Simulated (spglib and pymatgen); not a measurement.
Space group P3 (No. 143); a = 9.776 Å, b = 9.776 Å, c = 7.224 Å, α = 90.00°, β = 90.00°, γ = 120.00°

```csv
atom,site,symmetry,x,y,z
K,1a,3..,0.0000,0.0000,0.5169
Na,1b,3..,0.3333,0.6667,0.9983
P,3d,1,0.2729,0.3200,0.7548
P,3d,1,0.0654,0.3580,0.2411
Pb,3d,1,0.4068,0.3321,0.2467
Pb,3d,1,0.4180,0.0788,0.7519
Pb,1a,3..,0.0000,0.0000,0.0142
Pb,1b,3..,0.3333,0.6667,0.5121
O,3d,1,0.1435,0.6422,0.7601
O,3d,1,0.1871,0.0088,0.2445
O,3d,1,0.0915,0.2495,0.7641
O,3d,1,0.2474,0.4393,0.2190
O,3d,1,0.3203,0.2528,0.9215
O,3d,1,0.0308,0.4213,0.4209
O,3d,1,0.4133,0.0032,0.0813
O,3d,1,0.3156,0.2597,0.5803
```

Primitive lattice vectors (Å):
```
 9.7762   0.0000   0.0000
-4.8881   8.4664   0.0000
 0.0000   0.0000   7.2237
```

Question: Compute the reciprocal basis b1, b2, b3 (a_i·b_j = 2π δ_ij).

Answer: rows in 1/Å:
```
0.6427  0.3711  0.0000
0.0000  0.7421  0.0000
0.0000  0.0000  0.8698
```

Zone volume 0.4149 Å⁻³.

Question: Reduce the Γ-centred 4×4×5 Monkhorst–Pack mesh by symmetry and time reversal: how many points are left?

Answer: 16 of 80.

The structure is the DFT-relaxed one (GGA, GGA+U or r2SCAN) of Materials Project entry mp-1223429. (spglib and pymatgen; tolerance 0.01 Å.)
